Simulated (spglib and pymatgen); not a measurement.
# Pr2WC2 in P4₂/mnm

Space group P4₂/mnm (No. 136); a = 5.833 Å, b = 5.833 Å, c = 10.533 Å, α = 90.00°, β = 90.00°, γ = 90.00°

| atom | site | symmetry | x | y | z |
|---|---|---|---|---|---|
| Pr | 8j | ..m | 0.1958 | 0.1958 | 0.3432 |
| W | 4f | m.2m | 0.1775 | 0.1775 | 0.0000 |
| C | 4e | 2.mm | 0.0000 | 0.0000 | 0.1391 |
| C | 4c | 2/m.. | 0.0000 | 0.5000 | 0.0000 |

**Question.** How many optical modes are there at Γ, of which symmetry, and which show in IR and Raman spectra?

**Answer.** Point group 4/mmm, 20 atoms in the primitive cell, 60 modes. Γ = 4A1g + 2A2g + 2B1g + 4B2g + 6Eg + 2A1u + 5A2u + 5B1u + 2B2u + 11Eu. Acoustic: A2u + Eu. IR active: 4A2u + 10Eu. Raman active: 4A1g + 2B1g + 4B2g + 6Eg. Silent: 2A2g + 2A1u + 5B1u + 2B2u. (Labels as in phonopy's character tables, standard setting.)

Structure: Materials Project mp-568326, relaxed with DFT. By spglib and pymatgen, symprec 0.01 Å.
